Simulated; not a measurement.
Consider CsH (rocksalt (001) film, 5 layers).

The cell holds 10 atoms: 5 Cs and 5 H. Cell: a = 4.509 Å, b = 4.509 Å, c = 47.400 Å, α = 90.0°, β = 90.0°, γ = 90.0°. It derives from CsH. Vacuum lies along c.

```xyz
10
Lattice="4.5085 0.0000 0.0000 0.0000 4.5085 0.0000 0.0000 0.0000 47.4000" Properties=species:S:1:pos:R:3
Cs    0.0000    0.0000   17.6472
H     2.2543    2.2543   17.7047
Cs    2.2543    2.2543   20.6787
H     0.0000    0.0000   20.6400
Cs    0.0000    0.0000   23.7000
H     2.2543    2.2543   23.7000
Cs    2.2543    2.2543   26.7213
H     0.0000    0.0000   26.7600
Cs    0.0000    0.0000   29.7528
H     2.2543    2.2543   29.6953
```

The structure was relaxed with LDA (ions only). The runs that relaxed it are not among those shown. Spin-orbit coupling is left out unless a run names it.

Gaps computed with an electronic-structure code without a self-energy: LDA 1.96 eV and LDA+SOC 1.96 eV.

What gap should G0W0 on LDA give (4×4×1 mesh, 1146 empty bands, screening to 65 eV, PAW set soft_1 files)?

About 4.26 eV: on its mesh the run moves the gap from 1.96 eV by +2.30 eV. Bands and cutoff are finite, so the gap is not at the basis limit. The miss can reach some tenths of an eV and take either sign; the mesh is an error of its own. In a film the band edges may be surface states, so its gap need not approach the bulk's. At these cutoffs the gaps of films stand short of the band limit, often by tenths of an eV, while the trend with thickness is less touched. The mesh in the plane is coarse for a sheet; gap and any exciton binding can still move on denser ones. The many-body steps are scalar-relativistic: spin-orbit coupling is not in them.

Measured cost of this study's runs, whether or not they are used above (CsH, 10 atoms, k-mesh 4×4×1, cutoff 420 eV), all on 1 × NVIDIA H100 80GB HBM3 (shared by up to 6 runs) with 2 threads of AMD EPYC 7R13 (Zen 3), shared host:

| run | level | empty bands | screening cutoff | frequencies | wall time |
| --- | --- | --- | --- | --- | --- |
| SCF and bands | LDA | – | – | – | 11 s |
| G0W0 | LDA | 1146 | 65 eV | contour deformation | 69 s |
| SCF and bands | LDA, spin-orbit | – | – | – | 9.5 s |

[Paths, hosts, dates, memory and timing lines, banners, echoed tables and standing remarks are left out of the program output.]

[Logs are printed without paths, hosts, clocks, repeated set-up lines and the standing remarks that a program may print on its own settings, such as how far it seeks lower states.]

[Runs of the session that timed out or met a known fault of the program may be left out.]

[Cells called generated may have been cut or substituted from an entry of the Crystallography Open Database or the Materials Project.]

[Hosts, paths, dates, database ids (printed as entryN), source tags and the programs' standing remarks are cut or masked in the printed files.]
